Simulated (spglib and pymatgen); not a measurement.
## Ca3BiP structure problem

The cell below is in an arbitrary setting: basis, origin, orientation and order of atoms are not standard.

```xyz
10
Lattice="-5.4175 0.0000 0.0000 5.4175 -5.4175 5.4175 -5.4175 5.4175 5.4175" Properties=species:S:1:pos:R:3 pbc="T T T"
Bi    -2.6915     2.0163     4.2702
Bi     2.7260    -3.4011     4.2702
Ca     0.0172    -0.6924     9.6877
Ca    -2.6915    -0.6924     1.5615
Ca     0.0172    -0.6924     4.2702
Ca     0.0172    -3.4011     6.9789
Ca    -2.6915    -0.6924     6.9789
Ca    -5.4002     2.0163     6.9789
P      0.0172    -0.6924     6.9789
P      0.0172    -0.6924     1.5615
```

Problem. Find the space group, the conventional cell and the occupied Wyckoff positions.

Solution. Cubic, point group m-3m, Pearson symbol cP5, anti-perovskite structure; the primitive cell holds 5 atoms. Sites, in one of the equivalent choices of origin:

Space group Pm-3m (No. 221); a = b = c = 5.4175 Å, α = β = γ = 90.00°

```json
[
 {"atom": "Ca", "site": "3c", "symmetry": "4/mm.m", "x": "0.0000", "y": "0.5000", "z": "0.5000"},
 {"atom": "Bi", "site": "1a", "symmetry": "m-3m", "x": "0.0000", "y": "0.0000", "z": "0.0000"},
 {"atom": "P", "site": "1b", "symmetry": "m-3m", "x": "0.5000", "y": "0.5000", "z": "0.5000"}
]
```

Coordinates from mp-1013558 of the Materials Project (computed, not measured). Analysis: spglib and pymatgen, 0.01 Å.
